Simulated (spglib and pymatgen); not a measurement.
CsSbS(O₂F)₂: one structure

Data:

```xyz
36
Lattice="10.1372 0.0000 0.0000 0.0000 11.6943 0.0000 0.0000 0.0000 5.4672" Properties=species:S:1:pos:R:3 pbc="T T T"
Cs     0.1450     1.8804     3.3580
Cs     9.9923     9.8138     0.6244
Cs     4.9237     7.7276     0.6244
Cs     5.2136     3.9667     3.3580
Sb     3.3159     0.9426     0.5697
Sb     6.8214    10.7517     3.3033
Sb     1.7527     6.7897     3.3033
Sb     8.3845     4.9046     0.5697
S      2.0568     4.2778     0.8961
S      8.0804     7.4165     3.6297
S      3.0118    10.1249     3.6297
S      7.1255     1.5694     0.8961
O      0.8860     3.9550     0.0645
O      9.2513     7.7393     2.7981
O      4.1826     9.8021     2.7981
O      5.9546     1.8921     0.0645
O      1.5297     4.9350     2.1853
O      8.6075     6.7593     4.9189
O      3.5389    10.7821     4.9189
O      6.5983     0.9122     2.1853
O      2.7320     3.0113     1.3952
O      7.4053     8.6830     4.1289
O      2.3366     8.8584     4.1289
O      7.8006     2.8359     1.3952
O      3.0270     5.1373     0.2181
O      7.1103     6.5570     2.9518
O      2.0416    10.9844     2.9518
O      8.0956     0.7098     0.2181
F      1.3554     0.7215     0.4352
F      8.7819    10.9727     3.1688
F      3.7133     6.5687     3.1688
F      6.4240     5.1256     0.4352
F      1.8075     7.6609     1.5511
F      8.3298     4.0334     4.2847
F      3.2612     1.8138     4.2847
F      6.8761     9.8805     1.5511
```

Problem. Reduce this cell to its standard setting and name the space group.

Solution. Orthorhombic, point group mm2, Pearson symbol oP36; the primitive cell holds 36 atoms. Sites, in one of the equivalent choices of origin:

Space group Pna2₁ (No. 33); a = 10.1372 Å, b = 11.6943 Å, c = 5.4672 Å, α = β = γ = 90.00°

```
atom  site  symmetry       x       y       z
----  ----  --------  ------  ------  ------
Cs      4a         1  0.0143  0.1608  0.6142
Sb      4a         1  0.3271  0.0806  0.1042
S       4a         1  0.2029  0.3658  0.1639
O       4a         1  0.0874  0.3382  0.0118
O       4a         1  0.1509  0.4220  0.3997
O       4a         1  0.2695  0.2575  0.2552
O       4a         1  0.2986  0.4393  0.0399
F       4a         1  0.1337  0.0617  0.0796
F       4a         1  0.1783  0.6551  0.2837
```

Coordinates from mp-1213195 of the Materials Project (computed, not measured). (spglib and pymatgen; tolerance 0.01 Å.)
